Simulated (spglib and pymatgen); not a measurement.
# CeBPt₄ in P6/mmm

```cif
data_B2Ce2Pt8
_chemical_formula_sum 'Ce2 B2 Pt8'
_space_group_name_H-M_alt 'P6/mmm'
_space_group_IT_number 191
_space_group_name_Hall '-P 6 2'
_cell_length_a 5.45390
_cell_length_b 5.45390
_cell_length_c 7.67987
_cell_angle_alpha 90.000
_cell_angle_beta 90.000
_cell_angle_gamma 120.000
loop_
_atom_site_label
_atom_site_type_symbol
_atom_site_symmetry_multiplicity
_atom_site_Wyckoff_symbol
_atom_site_fract_x
_atom_site_fract_y
_atom_site_fract_z
_atom_site_occupancy
Ce1 Ce 1 b 0.00000 0.00000 0.50000 1
Ce2 Ce 1 a 0.00000 0.00000 0.00000 1
B1 B 2 d 0.33333 0.66667 0.50000 1
Pt1 Pt 2 c 0.33333 0.66667 0.00000 1
Pt2 Pt 6 i 0.50000 0.50000 0.29930 1
```

Q: Decompose the zone-centre vibrations into irreducible representations and say which are IR or Raman active.

A: Point group 6/mmm, 12 atoms in the primitive cell, 36 modes. Γ = A1g + 3B1g + B2g + 2E1g + 3E2g + 5A2u + B1u + B2u + 6E1u + E2u. Acoustic: A2u + E1u. IR active: 4A2u + 5E1u. Raman active: A1g + 2E1g + 3E2g. Silent: 3B1g + B2g + B1u + B2u + E2u. (Labels as in phonopy's character tables, standard setting.)

Q: State what symmetry allows for the dielectric, piezoelectric and elastic tensors.

A: 
```
Item                                                                                    Value
------------------------  -------------------------------------------------------------------
Point group                                                                             6/mmm
Centre of inversion                                                                       yes
Chiral (Sohncke) group                                                                     no
Spontaneous polarisation                                                            forbidden
Dielectric tensor                                       2 independent; non-zero ε11, ε22, ε33
Piezoelectric tensor                                                                 all zero
Elastic tensor            5 independent; non-zero C11, C12, C13, C22, C23, C33, C44, C55, C66
```

(Cartesian frame: a along x, b in the xy plane; Voigt indices.)

The structure is the DFT-relaxed one (GGA, GGA+U or r2SCAN) of Materials Project entry mp-20051. Worked out with spglib and pymatgen to 0.01 Å.
